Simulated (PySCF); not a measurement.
Gas-phase reaction: 2 Ga2O + 4 H2 → 2 GaOH + Ga2H6

Computed with PySCF and rigid-rotor harmonic-oscillator thermochemistry at 1 bar. † marks an energy on the PBE0/def2-TZVP geometry and frequencies. CCSD(T) freezes the core. All species are closed-shell singlets. Ga: all electrons, no relativistic terms. GaOH, Ga2H6: computed as isolated molecules; such fragments, hydroxides, amides, oligomers or adducts are transient or little studied in the gas. CCSD(T) isn't extrapolated to the basis-set limit.

M06-2X/def2-TZVP† gives ΔH°(298 K) = 79 kJ.

### Question
What do LDA/def2-TZVP†, CCSD(T)/def2-SVP†, HF/def2-TZVP† give?

### Answer
LDA/def2-TZVP†: -50 kJ; CCSD(T)/def2-SVP†: 61 kJ; HF/def2-TZVP†: 52 kJ. For scale, ΔH°(298 K) is 79 kJ at this level, 51 kJ at ωB97M-V/def2-TZVP†, and runs from -50 to 148 kJ over the 17 levels computed.
